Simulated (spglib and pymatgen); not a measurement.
Space group R3c, hexagonal axes (No. 161); a = 8.7297 Å, b = 8.7297 Å, c = 22.9930 Å, α = 90.00°, β = 90.00°, γ = 120.00°

```csv
atom,site,symmetry,x,y,z
Na,6a,3.,0.0000,0.0000,0.4979
Mg,6a,3.,0.0000,0.0000,0.3511
Sc,6a,3.,0.0000,0.0000,0.1483
S,18b,1,0.2938,0.0037,0.2509
O,18b,1,0.2104,0.0268,0.3028
O,18b,1,0.0264,0.2100,0.1977
O,18b,1,0.1733,0.1962,0.4098
O,18b,1,0.1976,0.1744,0.0897
```

Primitive lattice vectors (Å):
```
 4.3648   2.5200   7.6643
-4.3648   2.5200   7.6643
 0.0000  -5.0401   7.6643
```

**Question.** Give the reciprocal lattice vectors (with 2π) and the volume of the Brillouin zone.

**Answer.** rows in 1/Å:
```
 0.7197   0.4155   0.2733
-0.7197   0.4155   0.2733
 0.0000  -0.8311   0.2733
```

Zone volume 0.4904 Å⁻³.

**Question.** Reduce the Γ-centred 6×6×6 Monkhorst–Pack mesh by symmetry and time reversal: how many points are left?

**Answer.** 32 of 216.

Structure: Materials Project mp-2714261, relaxed with DFT. (spglib and pymatgen; tolerance 0.01 Å.)
